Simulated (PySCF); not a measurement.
Gas-phase reaction: 2 GeH4 + N2 → 2 GeH3 + N2H2

Method: PySCF energies plus ideal-gas RRHO corrections (1 bar). † marks an energy on the PBE0/def2-TZVP geometry and frequencies; other levels use their own. MP2 and CCSD(T) freeze the core. 6-31G* has spherical d functions here. Open shells (unrestricted): GeH3 (multiplicity 2); the rest are closed-shell singlets. B3LYP is the form with VWN-RPA correlation. Ge: all electrons, no relativistic terms. GeH3: computed as isolated molecules; such fragments, hydroxides, amides, oligomers or adducts are transient or little studied in the gas. MP2 isn't extrapolated to the basis-set limit. CCSD(T) isn't extrapolated to the basis-set limit.

```
level               ΔH°(298 K), kJ
------------------  --------------
B3LYP/6-31G*                   451
B3LYP/def2-TZVP†                 …
CCSD(T)/def2-SVP†              486
HF/6-31G*                      448
HF/def2-TZVP†                  447
M06-2X/def2-TZVP†              446
MP2/def2-SVP†                    …
MP2/def2-TZVPP†                502
PBE0/def2-SVP†                 442
LDA/def2-TZVP†                   …
ωB97X-V/def2-TZVP†               …
```

### Question
Some entries are withheld; supply them.

### Answer

- B3LYP/def2-TZVP†, ΔH°(298 K), kJ: 458
- MP2/def2-SVP†, ΔH°(298 K), kJ: 504
- LDA/def2-TZVP†, ΔH°(298 K), kJ: 444
- ωB97X-V/def2-TZVP†, ΔH°(298 K), kJ: 483
